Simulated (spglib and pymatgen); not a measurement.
Simulated powder pattern, Cu Kα, λ = 1.54184 Å (kinematic, ideal powder, no thermal factors, no anomalous dispersion; the 14 strongest lines at most, above 1 %, up to 2θ = 90°):

```
2θ (°)  I/Imax (%)
------  ----------
9.96           100
26.56          8.1
33.90           33
36.49           32
38.30           54
40.65           23
41.01          9.8
44.82           24
55.85          8.6
61.11          8.6
62.09          8.8
64.98           13
68.58           11
71.34          9.0
```

Task: Pick the candidate that matches the pattern.
A. Ta9(FeS3)2, P-62m (No. 189), a = b = 10.2518 Å, c = 3.2921 Å, α = β = 90.00°, γ = 120.00°
B. TaTlS3, Pnma (No. 62), a = 9.3636 Å, b = 3.5205 Å, c = 14.4419 Å, α = β = γ = 90.00°
C. Ta3VS6, P6₃22 (No. 182), a = b = 5.7692 Å, c = 12.2690 Å, α = β = 90.00°, γ = 120.00°
D. Ta4FeP, P4/mcc (No. 124), a = b = 6.1075 Å, c = 5.0959 Å, α = β = γ = 90.00°

Result: A, Ta9(FeS3)2, P-62m (No. 189), a = b = 10.2518 Å, c = 3.2921 Å, α = β = 90.00°, γ = 120.00°

Other candidates: Ta4FeP, DFT-relaxed, Materials Project mp-22444; TaTlS3, DFT-relaxed, Materials Project mp-10795; Ta3VS6, DFT-relaxed, Materials Project mp-1190092.

Structure: Materials Project mp-615821, relaxed with DFT. Worked out with spglib and pymatgen to 0.01 Å.
